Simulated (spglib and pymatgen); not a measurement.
**Ba₄Yb(CuO₃)₃: a form to analyse**

Space group Pm-3n (No. 223); a = b = c = 8.1497 Å, α = β = γ = 90.00°

| atom | site | symmetry | x | y | z |
|---|---|---|---|---|---|
| Ba | 8e | .32 | 0.2500 | 0.2500 | 0.2500 |
| Yb | 2a | m-3. | 0.0000 | 0.0000 | 0.0000 |
| Cu | 6b | mmm.. | 0.0000 | 0.0000 | 0.5000 |
| O | 6c | -4m.2 | 0.0000 | 0.5000 | 0.2500 |
| O | 12f | mm2.. | 0.0000 | 0.0000 | 0.2769 |

### Question
List the spots of the zero-order Laue zone for the beam along [101].

### Answer
one of each Friedel pair, out to 0.72 1/Å (kinematic intensities, thin crystal, no double diffraction; above 0.5 % of the strongest):

```json
[
 {"hkl": "1 0 -1", "g (1/Å)": "0.174", "d (Å)": "5.763", "I (%)": "1.8"},
 {"hkl": "020", "g (1/Å)": "0.245", "d (Å)": "4.075", "I (%)": "8.3"},
 {"hkl": "2 0 -2", "g (1/Å)": "0.347", "d (Å)": "2.881", "I (%)": "88"},
 {"hkl": "2 2 -2", "g (1/Å)": "0.425", "d (Å)": "2.353", "I (%)": "22"},
 {"hkl": "2 -2 -2", "g (1/Å)": "0.425", "d (Å)": "2.353", "I (%)": "22"},
 {"hkl": "040", "g (1/Å)": "0.491", "d (Å)": "2.037", "I (%)": "100"},
 {"hkl": "3 0 -3", "g (1/Å)": "0.521", "d (Å)": "1.921", "I (%)": "1.6"},
 {"hkl": "3 2 -3", "g (1/Å)": "0.576", "d (Å)": "1.738", "I (%)": "0.5"},
 {"hkl": "3 -2 -3", "g (1/Å)": "0.576", "d (Å)": "1.738", "I (%)": "0.5"},
 {"hkl": "2 4 -2", "g (1/Å)": "0.601", "d (Å)": "1.664", "I (%)": "33"},
 {"hkl": "2 -4 -2", "g (1/Å)": "0.601", "d (Å)": "1.664", "I (%)": "33"},
 {"hkl": "4 0 -4", "g (1/Å)": "0.694", "d (Å)": "1.441", "I (%)": "50"},
 {"hkl": "3 4 -3", "g (1/Å)": "0.715", "d (Å)": "1.398", "I (%)": "0.7"},
 {"hkl": "3 -4 -3", "g (1/Å)": "0.715", "d (Å)": "1.398", "I (%)": "0.7"}
]
```

Coordinates from mp-653337 of the Materials Project (computed, not measured). (spglib and pymatgen; tolerance 0.01 Å.)
